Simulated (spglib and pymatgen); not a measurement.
Simulated powder pattern, Cu Kα, λ = 1.54184 Å (kinematic, ideal powder, no thermal factors, no anomalous dispersion; the 14 strongest lines at most, above 1 %, up to 2θ = 90°):

```csv
2θ (°),I/Imax (%)
19.94,8.5
29.96,77
34.89,27
40.51,53
41.71,100
45.15,27
46.64,7.6
58.30,12
59.55,22
62.25,28
67.23,23
73.69,17
80.96,13
81.53,8.7
```

Which structure gives this pattern?
(A) NdAlCu4, P-6m2 (No. 187), a = b = 5.3383 Å, c = 4.0548 Å, α = β = 90.00°, γ = 120.00°
(B) PrGdAl4, F-43m (No. 216), a = b = c = 7.9752 Å, α = β = γ = 90.00°
(C) SmAlCu4, P-6m2 (No. 187), a = b = 5.2731 Å, c = 3.9959 Å, α = β = 90.00°, γ = 120.00°
(D) GdAlCu4, P-6m2 (No. 187), a = b = 5.1427 Å, c = 4.0167 Å, α = β = 90.00°, γ = 120.00°

D, GdAlCu4, P-6m2 (No. 187), a = b = 5.1427 Å, c = 4.0167 Å, α = β = 90.00°, γ = 120.00°

Other candidates: NdAlCu4, DFT-relaxed, Materials Project mp-1220197; PrGdAl4, DFT-relaxed, Materials Project mp-1220015; SmAlCu4, DFT-relaxed, Materials Project mp-1219115.

Structure: Materials Project mp-1224679, relaxed with DFT. (spglib and pymatgen; tolerance 0.01 Å.)
